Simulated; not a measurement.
Reaction R1 → P1 + P2, each structure at its B3LYP-D3(BJ)/def2-TZVP stationary point, reached from a drawn start (curvature not checked).
R1, H3Ti (SMILES [TiH3]) (charge 0, multiplicity 2):
| atom | x (Å) | y (Å) | z (Å) |
|---|---|---|---|
| Ti | -0.0009 | -0.0007 | -0.1612 |
| H | 1.7169 | -0.0097 | 0.0447 |
| H | -0.8495 | 1.4920 | 0.0519 |
| H | -0.8665 | -1.4816 | 0.0648 |
P1, H2Ti (SMILES [TiH2]) (charge 0, multiplicity 3):
| atom | x (Å) | y (Å) | z (Å) |
|---|---|---|---|
| Ti | 0.0036 | 0.0049 | -0.5680 |
| H | 1.5349 | -0.0062 | 0.2936 |
| H | -1.5384 | 0.0014 | 0.2744 |
P2: H atom, charge 0, multiplicity 2.

P less R. No zero-point or thermal terms; open shells are unrestricted; no spin–orbit coupling. The spin states of the d-block species are the ones drawn and need not be the lowest.

Correlated levels freeze the cores. CBS(a, b) extrapolates the correlation energy as X⁻³ and adds the Hartree–Fock energy of set b.

Run with an electronic-structure code. No computed number here is a measurement.

Q: What is the computed reaction energy (CCSD/def2-SVP)?

A: 2.38 eV

Q: Estimate the reaction energy that PBE0/def2-TZVPP returns for this input.

A: 2.52 eV

Q: Estimate the reaction energy that MP2/CBS(def2-TZVPP, def2-QZVPP) + ΔCCSD(T)/def2-TZVPP returns for this input.

A: 2.70 eV
